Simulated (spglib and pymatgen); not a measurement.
Film: NdTiGe, P4/nmm, origin choice 1 (No. 129), a = b = 4.1128 Å, c = 8.0403 Å, α = β = γ = 90.00°.

Substrate: Cu, Fm-3m (No. 225), a = b = c = 3.5774 Å, α = β = γ = 90.00°; face (110).

**Question.** Find a small coincidence cell for low-index faces of NdTiGe on Cu (110), and its misfit.

**Answer.** Several could match; the one computed here: lattice matching after Zur and McGill, cells up to 250 Å², about 3 % in length and 1 % in angle, strain as put on the film; geometry alone, chemistry at the interface ignored.

| film face | film meshes | substrate meshes | area (Å²) | side 1 (Å) | side 2 (Å) | angle (°) | strain 1 (%) | strain 2 (%) |
|---|---|---|---|---|---|---|---|---|
| (001) | 12 | 22 | 199.1 | 12.39 | 16.59 | 75.6 | +0.4 | -2.2 |
| (100) | 4 | 14 | 126.7 | 8.76 | 14.53 | 84.2 | -3.0 | -1.3 |
| (110) | 5 | 26 | 235.3 | 14.53 | 16.78 | 74.8 | +2.8 | -1.9 |
| (101) | 3 | 12 | 108.6 | 8.76 | 12.39 | 90.0 | -3.0 | +0.4 |

Cu: Coordinates from mp-30 of the Materials Project (computed, not measured).

Coordinates from mp-22331 of the Materials Project (computed, not measured). Analysis: spglib and pymatgen, 0.01 Å.
